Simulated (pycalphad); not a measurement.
# Phase fractions of Cu-4.57Cr (at.%)

Computed with pycalphad from the COST 507 light-alloy database (1999), at 1 atm. These are 1990s assessments: newer ones move some temperatures and phases. Phase fractions are per mole of atoms. Diffusion is slow at the low end, where real alloys seldom reach equilibrium.

| T (K) | liquid | bcc | fcc |
|---|---|---|---|
| 1575 | 1.000 | - | - |
| 1500 | 0.993 | 0.007 | - |
| 1425 | 0.981 | 0.019 | - |
| 1350 | 0.972 | 0.028 | - |
| 1275 | - | 0.041 | 0.959 |
| 1200 | - | 0.043 | 0.957 |
| 1125 | - | 0.044 | 0.956 |
| 1050 | - | 0.045 | 0.955 |
| 975 | - | 0.045 | 0.955 |
| 900 | - | 0.046 | 0.954 |
| 825 | - | 0.046 | 0.954 |
| 750 | - | 0.046 | 0.954 |
| 675 | - | 0.046 | 0.954 |
| 600 | - | 0.046 | 0.954 |
| 525 | - | 0.046 | 0.954 |
